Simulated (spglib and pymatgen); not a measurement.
# SrGaSnH in P3m1

Space group P3m1 (No. 156); a = b = 4.487 Å, c = 5.166 Å, α = β = 90.00°, γ = 120.00°

| atom | site | symmetry | x | y | z |
|---|---|---|---|---|---|
| Sr | 1a | 3m. | 0.0000 | 0.0000 | 0.9985 |
| Ga | 1c | 3m. | 0.6667 | 0.3333 | 0.6009 |
| Sn | 1b | 3m. | 0.3333 | 0.6667 | 0.4506 |
| H | 1c | 3m. | 0.6667 | 0.3333 | 0.9394 |

Q: Decompose the zone-centre vibrations into irreducible representations and say which are IR or Raman active.

A: Point group 3m, 4 atoms in the primitive cell, 12 modes. Γ = 4A1 + 4E. Acoustic: A1 + E. IR active: 3A1 + 3E. Raman active: 3A1 + 3E. Silent: none. (Labels as in phonopy's character tables, standard setting.)

Structure: Materials Project mp-978852, relaxed with DFT. Analysis: spglib and pymatgen, 0.01 Å.
